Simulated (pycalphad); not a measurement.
An equivalent pycalphad script:

```python
from pycalphad import Database, equilibrium, calculate, variables as v
import numpy as np
db = Database('COST507.tdb')
comps = ['MG', 'AL', 'CU', 'VA']
phases = ['ALCU_DELTA', 'ALCU_EPSILON', 'ALCU_ETA', 'ALCU_PRIME', 'ALCU_THETA', 'ALCU_ZETA', 'ALMG_BETA', 'ALMG_EPS', 'ALMG_GAMMA', 'BCC_A2', 'CUMG2', 'FCC_A1', 'GAMMA_D83', 'GAMMA_H', 'HCP_A3', 'LAVES_C15', 'LAVES_C36', 'LIQUID', 'QPHASE', 'SPHASE', 'TAU', 'VPHASE']
eq = equilibrium(db, comps, phases, {v.X('AL'): 0.0102, v.X('CU'): 0.0025, v.T: np.arange(1050, 349, -20), v.P: 101325, v.N: 1}, output=['HM', 'SM'])
```

Computed with pycalphad from the COST 507 light-alloy database (1999), at 1 atm. The data set is of 1999 and partly superseded. Phase fractions are per mole of atoms. Diffusion is slow at the low end, where real alloys seldom reach equilibrium.

Results at three of the temperatures:

```
T = 970.00 K, P = 101325 Pa, N = 1 mol of atoms
G = -45463 J/mol, H = 27676 J/mol, S = 75.40 J/(mol K)  (SER reference)
chemical potentials (J/mol): Mg -44950, Al -78435, Cu -113581
phase             fraction      x(Mg)      x(Al)      x(Cu)
LIQUID              1.0000     0.9873     0.0102     0.0025
```

```
T = 730.00 K, P = 101325 Pa, N = 1 mol of atoms
G = -30006 J/mol, H = 11766 J/mol, S = 57.22 J/(mol K)  (SER reference)
chemical potentials (J/mol): Mg -29737, Al -47390, Cu -65307
phase             fraction      x(Mg)      x(Al)      x(Cu)
HCP_A3              0.9939     0.9913     0.0086   8.97e-05
LAVES_C15           0.0061     0.3350     0.2698     0.3952
```

```
T = 590.00 K, P = 101325 Pa, N = 1 mol of atoms
G = -22417 J/mol, H = 7690 J/mol, S = 51.03 J/(mol K)  (SER reference)
chemical potentials (J/mol): Mg -22186, Al -35236, Cu -61270
phase             fraction      x(Mg)      x(Al)      x(Cu)
HCP_A3              0.9924     0.9923     0.0077   4.48e-06
LAVES_C36           0.0076     0.3335     0.3384     0.3282
```

Changes of the phase set, refined by bisection:

```json
[
 {"T (K)": "915.1", "phases above": "liquid", "phases below": "hcp + liquid"},
 {"T (K)": "801.0", "phases above": "hcp + liquid", "phases below": "hcp + LAVES_C15 + liquid"},
 {"T (K)": "800.8", "phases above": "hcp + LAVES_C15 + liquid", "phases below": "hcp + LAVES_C15"},
 {"T (K)": "654.5", "phases above": "hcp + LAVES_C15", "phases below": "hcp + LAVES_C15 + LAVES_C36"},
 {"T (K)": "650.2", "phases above": "hcp + LAVES_C15 + LAVES_C36", "phases below": "hcp + LAVES_C36"},
 {"T (K)": "497.1", "phases above": "hcp + LAVES_C36", "phases below": "hcp + LAVES_C36 + QPHASE"},
 {"T (K)": "461.3", "phases above": "hcp + LAVES_C36 + QPHASE", "phases below": "hcp + QPHASE"},
 {"T (K)": "363.8", "phases above": "hcp + QPHASE", "phases below": "hcp + QPHASE + TAU"}
]
```

Database names, with the compositions (at.%) that they take in these runs: LAVES_C15: Cu 38-41 Mg 33 Al 26-28; LAVES_C36: Al 32-36 Cu 31-34 Mg 33; QPHASE: Al 44 Mg 38 Cu 19; TAU: Al 47 Mg 40 Cu 13. HCP_A3 is hcp.
